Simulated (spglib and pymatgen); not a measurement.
Space group I-4m2 (No. 119); a = b = 4.085 Å, c = 14.285 Å, α = β = γ = 90.00°

| atom | site | symmetry | x | y | z |
|---|---|---|---|---|---|
| Cs | 2a | -4m2 | 0.0000 | 0.0000 | 0.0000 |
| Li | 2d | -4m2 | 0.5000 | 0.0000 | 0.2500 |
| Zn | 2c | -4m2 | 0.0000 | 0.5000 | 0.2500 |
| S | 4e | 2mm. | 0.0000 | 0.0000 | 0.3418 |

### Question
Decompose the zone-centre vibrations into irreducible representations and say which are IR or Raman active.

### Answer
Point group -42m, 5 atoms in the primitive cell, 15 modes. Γ = A1 + 4B2 + 5E. Acoustic: B2 + E. IR active: 3B2 + 4E. Raman active: A1 + 3B2 + 4E. Silent: none. (Labels as in phonopy's character tables, standard setting.)

The structure is the DFT-relaxed one (GGA, GGA+U or r2SCAN) of Materials Project entry mp-1225887. (spglib and pymatgen; tolerance 0.01 Å.)
